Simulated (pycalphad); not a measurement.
Phase fractions of Al-1.38Cu-2.94Li (at.%)

CALPHAD calculation (pycalphad, COST 507 light-alloy database (1999)), 1 atm. These are 1990s assessments: newer ones move some temperatures and phases. Amounts are mole fractions of atoms. Kinetics are ignored, which matters at the lower temperatures.

```
T (°C)  liquid    fcc  ALCULI_TB  ALCULI_T1  ALCULI_T2
------  ------  -----  ---------  ---------  ---------
677      1.000      -          -          -          -
652      0.952  0.048          -          -          -
627      0.192  0.808          -          -          -
602      0.074  0.926          -          -          -
577      0.018  0.982          -          -          -
552          -  1.000          -          -          -
502          -  1.000          -          -          -
477          -  0.994      0.006          -          -
452          -  0.984      0.016          -          -
427          -  0.977      0.023          -          -
402          -  0.969      0.016      0.015          -
377          -  0.961      0.005      0.034          -
352          -  0.955          -      0.045          -
327          -  0.951          -      0.049          -
302          -  0.949          -      0.051          -
277          -  0.947          -      0.053          -
252          -  0.944          -      0.053      0.003
227          -  0.936          -      0.047      0.018
152          -  0.917          -      0.033      0.050
127          -  0.913          -      0.030      0.057
```

Database names, with the compositions (at.%) that they take in these runs: ALCULI_TB: Al 60 Cu 32 Li 8; ALCULI_T1: Al 50 Cu 25 Li 25; ALCULI_T2: Al 57 Li 32 Cu 11.
